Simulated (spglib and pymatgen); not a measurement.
Space group P-3m1 (No. 164); a = 5.7764 Å, b = 5.7764 Å, c = 8.2518 Å, α = 90.00°, β = 90.00°, γ = 120.00°

```json
[
 {"atom": "Cs", "site": "1a", "symmetry": "-3m.", "x": "0.0000", "y": "0.0000", "z": "0.0000"},
 {"atom": "Cr", "site": "1b", "symmetry": "-3m.", "x": "0.0000", "y": "0.0000", "z": "0.5000"},
 {"atom": "Mo", "site": "2d", "symmetry": "3m.", "x": "0.6667", "y": "0.3333", "z": "0.2914"},
 {"atom": "O", "site": "2d", "symmetry": "3m.", "x": "0.6667", "y": "0.3333", "z": "0.0788"},
 {"atom": "O", "site": "6i", "symmetry": ".m.", "x": "0.3220", "y": "0.1610", "z": "0.3571"}
]
```

Problem. Decompose the zone-centre vibrations into irreducible representations and say which are IR or Raman active.

Solution. Point group -3m, 12 atoms in the primitive cell, 36 modes. Γ = 4A1g + A2g + 5Eg + A1u + 6A2u + 7Eu. Acoustic: A2u + Eu. IR active: 5A2u + 6Eu. Raman active: 4A1g + 5Eg. Silent: A2g + A1u. (Labels as in phonopy's character tables, standard setting.)

Structure: Materials Project mp-1213686, relaxed with DFT. Worked out with spglib and pymatgen to 0.01 Å.
